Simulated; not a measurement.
CF$_{3}$I, charge -1, doublet, at the geometry of the source list (a state made from the parent by changing its charge; the spin is typed, not shown lowest) (all electrons, no relativity) (a gas-phase anion, which may not be bound at this level); the program with HF/3-21G.

The program was given this input:
Input for the program:
```yaml
crystal:
  periodic: [false, false, false]
  atoms:
    - {symbol: F, position_ang: [-0.62700000, 1.20940000, -0.23420000]}
    - {symbol: C, position_ang: [-0.15310000, -0.00250000, -0.00660000]}
    - {symbol: F, position_ang: [-0.65910000, -0.44020000, 1.13240000]}
    - {symbol: F, position_ang: [-0.56270000, -0.79890000, -0.97750000]}
    - {symbol: I, position_ang: [2.00180000, 0.03230000, 0.08600000]}
basis:
  gaussian:
    orbitals: 3-21G.json
hamiltonian:
  xc: hf
total_charge: -1
magnetization: {spin_polarized: true, initial_magnetization: 1}
```
The basis file holds 3-21G in the JSON format of the Basis Set Exchange.

Task: Write the output that the program gives for this input, abridged.

Result: 
```
Functional definition: HF
790 factors; integrals over basis functions are off by at most 1.7e-4 eV
mean field evaluation 1: about -196521.1462 eV, gradient 2.5e1 eV
mean field evaluation 2: about -196521.2959 eV, gradient 2.5e1 eV
mean field evaluation 4: about -196524.7169 eV, gradient 2.4e0 eV
mean field evaluation 8: about -196524.7726 eV, gradient 4.1e-1 eV
mean field -196524.77570719 eV, -7222.1522979620 hartree, gradient 3.5e-5 eV, S^2 0.757554; 0 other end points of the search recorded, 0 dependent functions left out
reference -196524.77570719 eV, -7222.1522979620 hartree; 44, 43 occupied and 25, 26 virtual orbitals, 790 factors
Total energy: -196524.77570719 eV, -7222.1522979620 hartree
```
